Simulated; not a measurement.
Bond stretch in CH (cation, charge +1), singlet.

CASSCF(4,5)/aug-cc-pVDZ; RCCSD = CCSD on RHF/aug-cc-pVDZ, frozen core run with an electronic-structure code.

The active space was taken from AVAS on the full valence shells. The lowest solution found at each distance is kept, so the active orbitals can change their character along the curve. Natural occupation numbers of the active orbitals and the T1 diagnostic of RCCSD:

```json
[
 {"R / Å": "0.85", "occupations": "1.99 1.86 0.07 0.07 0.01", "T1": "0.009"},
 {"R / Å": "0.91", "occupations": "1.99 1.86 0.07 0.07 0.01", "T1": "0.009"},
 {"R / Å": "0.95", "occupations": "1.99 1.86 0.07 0.07 0.01", "T1": "0.010"},
 {"R / Å": "1.04", "occupations": "1.98 1.87 0.07 0.07 0.02", "T1": "0.010"},
 {"R / Å": "1.09", "occupations": "1.98 1.87 0.07 0.07 0.02", "T1": "0.011"},
 {"R / Å": "1.10", "occupations": "1.98 1.87 0.07 0.07 0.02", "T1": "0.011"},
 {"R / Å": "1.14", "occupations": "1.98 1.87 0.06 0.06 0.02", "T1": "0.011"},
 {"R / Å": "1.18", "occupations": "1.98 1.87 0.06 0.06 0.02", "T1": "0.012"},
 {"R / Å": "1.20", "occupations": "1.98 1.87 0.06 0.06 0.03", "T1": "0.012"},
 {"R / Å": "1.27", "occupations": "1.97 1.87 0.06 0.06 0.03", "T1": "0.013"},
 {"R / Å": "1.34", "occupations": "1.96 1.87 0.06 0.06 0.04", "T1": "0.014"},
 {"R / Å": "1.42", "occupations": "1.95 1.87 0.06 0.06 0.05", "T1": "0.016"},
 {"R / Å": "1.54", "occupations": "1.94 1.87 0.07 0.06 0.06", "T1": "0.019"},
 {"R / Å": "1.70", "occupations": "1.92 1.85 0.11 0.06 0.06", "T1": "0.025"},
 {"R / Å": "1.87", "occupations": "1.91 1.81 0.17 0.05 0.05", "T1": "0.034"},
 {"R / Å": "2.06", "occupations": "1.91 1.74 0.25 0.05 0.05", "T1": "0.049"},
 {"R / Å": "2.28", "occupations": "1.91 1.64 0.35 0.05 0.05", "T1": "—"},
 {"R / Å": "2.51", "occupations": "1.91 1.52 0.48 0.05 0.05", "T1": "—"},
 {"R / Å": "2.82", "occupations": "1.91 1.36 0.64 0.05 0.05", "T1": "—"}
]
```

A dash means that the run gave no value there, or that the column was ended at a point which the program doubted or which failed a test of continuity chosen for this set; such a test can also cut sound points.

The natural occupations jump between 2.82 and 3.05 Å in the active space behind CASSCF(4,5). The T1 diagnostic of CCSD on the restricted reference of RCCSD exceeds 0.045 at 2.06 to 4.59 Å.
